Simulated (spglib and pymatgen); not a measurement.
Space group R-3, hexagonal axes (No. 148); a = b = 13.225 Å, c = 8.837 Å, α = β = 90.00°, γ = 120.00°

```json
[
 {"atom": "Li", "site": "18f", "symmetry": "1", "x": "0.0166", "y": "0.2084", "z": "0.0851"},
 {"atom": "Li", "site": "18f", "symmetry": "1", "x": "0.0199", "y": "0.2138", "z": "0.4187"},
 {"atom": "Be", "site": "18f", "symmetry": "1", "x": "0.2118", "y": "0.1966", "z": "0.2491"},
 {"atom": "F", "site": "18f", "symmetry": "1", "x": "0.2094", "y": "0.1273", "z": "0.3936"},
 {"atom": "F", "site": "18f", "symmetry": "1", "x": "0.2048", "y": "0.1282", "z": "0.1030"},
 {"atom": "F", "site": "18f", "symmetry": "1", "x": "0.3430", "y": "0.0146", "z": "0.0852"},
 {"atom": "F", "site": "18f", "symmetry": "1", "x": "0.1047", "y": "0.2161", "z": "0.2518"}
]
```

Primitive lattice vectors (Å):
```
 6.6127   3.8178   2.9456
-6.6127   3.8178   2.9456
 0.0000  -7.6356   2.9456
```

**Question.** Give the reciprocal lattice vectors (with 2π) and the volume of the Brillouin zone.

**Answer.** rows in 1/Å:
```
 0.4751   0.2743   0.7110
-0.4751   0.2743   0.7110
 0.0000  -0.5486   0.7110
```

Zone volume 0.5559 Å⁻³.

**Question.** How many irreducible k-points remain of a Γ-centred 6×6×6 mesh, with time reversal?

**Answer.** 40 of 216.

The structure is the DFT-relaxed one (GGA, GGA+U or r2SCAN) of Materials Project entry mp-4622. By spglib and pymatgen, symprec 0.01 Å.
